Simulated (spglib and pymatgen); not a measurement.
LaIn₅Rh: one structure

This cell was written in a non-standard basis with a shifted origin.

```
LaIn5Rh
1.0
   -1.10719    -3.90319    -2.39499
    2.28732     4.05964    -7.67352
    2.10444    -4.26658     5.98050
In La Rh
5 1 1
Cartesian
  2.56379  -2.91573   1.96772
  3.30291  -0.06575  -3.01867
  1.75471  -1.27540  -0.33154
  1.29256   0.93611  -8.35605
  2.10163  -0.70422  -6.05678
  0.55344  -1.91387  -3.36965
  1.60566  -4.04716  -0.37940
```

Q: Find the space group, the conventional cell and the occupied Wyckoff positions.

A: Tetragonal, point group 4/mmm, Pearson symbol tP7; the primitive cell holds 7 atoms. Sites, in one of the equivalent choices of origin:

Space group P4/mmm (No. 123); a = b = 4.7113 Å, c = 7.6419 Å, α = β = γ = 90.00°

| atom | site | symmetry | x | y | z |
|---|---|---|---|---|---|
| La | 1a | 4/mmm | 0.0000 | 0.0000 | 0.0000 |
| In | 1c | 4/mmm | 0.5000 | 0.5000 | 0.0000 |
| In | 4i | 2mm. | 0.0000 | 0.5000 | 0.3078 |
| Rh | 1b | 4/mmm | 0.0000 | 0.0000 | 0.5000 |

Structure: Materials Project mp-21479, relaxed with DFT. Worked out with spglib and pymatgen to 0.01 Å.
